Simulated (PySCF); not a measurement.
Gas-phase reaction: SeF4 + 2 H → H2Se + 2 F2

Energies from PySCF (xtb for GFN2), thermal terms from the rigid-rotor harmonic-oscillator model, ideal gas at 1 bar. † marks an energy on the PBE0/def2-TZVP geometry and frequencies; other levels use their own. MP2 freezes the core. Open shells (unrestricted): H (multiplicity 2); the rest are closed-shell singlets. GFN2 has no spin-polarisation term. Se: all electrons, no relativistic terms. MP2 isn't extrapolated to the basis-set limit; its ΔH°(298 K) is 350.1 kJ in def2-SVP and 433.5 kJ in def2-TZVPP. The harmonic model lacks anharmonicity and excited electronic states, which grow with temperature; levels with a mode under 35 cm⁻¹ are left out. Warning, point group unlike the PBE0 one: SeF4 (GFN2-xTB).

```tsv
level	ΔE electronic, kJ	ΔH°(298 K), kJ	ΔS°(298 K), J/K	ΔG°(1200 K), kJ
BLYP/def2-TZVP†	326	348	81	275
GFN2-xTB	201	218	71	158
MP2/def2-SVP†	328	350	81	278
PBE0/def2-QZVP†	383	405	81	333
LDA/def2-TZVP†	400	422	81	350
ωB97M-V/def2-TZVP†	360	382	81	309
```
ΔH° is lowest at GFN2-xTB and highest at LDA/def2-TZVP†. No reference value is set beside these.
